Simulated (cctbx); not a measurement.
## A disordered crystal of nominal CdB3W3

Cell a = 3.3140 Å, b = 8.9930 Å, c = 11.0850 Å, α = 90.00°, β = 90.00°, γ = 90.00°; space group Cmcm (no. 63); nominal formula CdB3W3.

The data are simulated with cctbx, not measured: synchrotron X-rays, λ = 0.6889 Å, to d = 0.65 Å, 95 % of the full sphere, strongest reflection 40000 counts, noise from counting, a 3 % proportional error and a noise floor of 8 counts (s.d.); no absorption.

With every site full:

```text
Rint 0.026, 375 unique reflections to 0.65 A
cycle     R1     wR2    GooF  max shift (A)
   1  0.0378  0.0919   4.200   0.00989
   2  0.0128  0.0343   1.568   0.00042
final R1 0.0128 wR2 0.0343 GooF 1.568  parameters 24  data/parameter 15.6
atom        x        y        z      Ueq    occ   su(xyz)  su(Uiso or U11)
W1     0.00000  0.49838  0.25000   0.0175  1.000  0.00004  0.0002
W2     0.00000  0.20670  0.88702   0.0168  1.000  0.00003  0.0001
Cd2    0.50000  0.00000  0.00000   0.0163  1.000  0.00000  0.0003
B1     0.00000  0.21266  0.25000   0.0312  1.000  0.00147  0.0060
B2     0.50000  0.41312  0.89100   0.0331  1.000  0.00117  0.0043
difference map: max 2.14 min -1.25 rms 0.32
Q1    0.0000  0.4795  0.0287    8    2.15  0.37 A from Cd2
Q2    0.0000  0.2090  0.6392    8    1.45  0.29 A from W2
Q3    0.0000  0.3955  0.7500    4    1.18  0.95 A from W1
Q4    0.0000  0.4410  0.1766    8    0.93  0.96 A from W1
Q5    0.0000  0.0867  0.1388    8    0.84  0.33 A from B2
Q6    0.0000  0.3844  0.0602    8    0.83  1.24 A from Cd2
```

With the occupancies of the suspect sites free, each still typed as its main element:

```text
Rint 0.026, 375 unique reflections to 0.65 A
cycle     R1     wR2    GooF  max shift (A)
   1  0.0635  0.1325   6.076   0.00302
   6  0.0086  0.0196   0.897   0.00004
final R1 0.0086 wR2 0.0196 GooF 0.896  parameters 26  data/parameter 14.4
atom        x        y        z      Ueq    occ   su(xyz)  su(Uiso or U11)
W1     0.00000  0.49839  0.25000   0.0169  0.977  0.00002  0.0001
W2     0.00000  0.20670  0.88699   0.0171  1.000  0.00002  0.0001
Cd2    0.50000  0.00000  0.00000   0.0179  1.033  0.00000  0.0002
B1     0.00000  0.21255  0.25000   0.0320  1.000  0.00084  0.0035
B2     0.50000  0.41328  0.89148   0.0335  1.000  0.00066  0.0024
su of occupancy W1: 0.001
su of occupancy Cd2: 0.002
difference map: max 1.10 min -0.86 rms 0.22
Q1    0.0000  0.3963  0.7500    4    1.11  0.95 A from W1
Q2    0.0000  0.4417  0.1776    8    0.87  0.95 A from W1
Q3    0.0000  0.0835  0.1376    8    0.86  0.32 A from B2
Q4    0.2500  0.2500  0.0000    8    0.78  1.55 A from W2
Q5    0.0000  0.2033  0.1590    8    0.74  1.01 A from B1
Q6    0.0000  0.2576  0.2500    4    0.72  0.41 A from B1
```

**Question.** What is the disorder?

X-rays count electrons. W1 refines to 0.977(0.001), or 72.3 electrons; the site truly holds 0.95 W and 0.05 Cd, 72.7 electrons, which is 0.982 of W; Cd2 refines to 1.033(0.002), or 49.6 electrons; the site truly holds 0.95 Cd and 0.05 W, 49.3 electrons, which is 1.027 of Cd. A value under 1 can't tell vacancies from a lighter guest, and one over 1 needs a heavier guest; chemistry or a second radiation must settle which. Occupancy correlates with U and the scale, and the two elements' form factors differ in shape, so the match is approximate.

Freeing them takes R1 from 0.0128 to 0.0086 and GooF from 1.57 to 0.90.

This is a model crystal, built by substitution and not relaxed, with assumed displacement parameters.

Run times and hardware (cctbx, CdB3W3), all on 1 thread of Arm Neoverse V2, shared host:

| run | wall time |
| --- | --- |
| refinement (altered settings) | 0.37 s |
| refinement | 0.57 s |

[Middle refinement cycles are left out of these outputs.]

[Logs are printed without paths, hosts, clocks, repeated set-up lines and the standing remarks that a program may print on its own settings, such as how far it seeks lower states.]
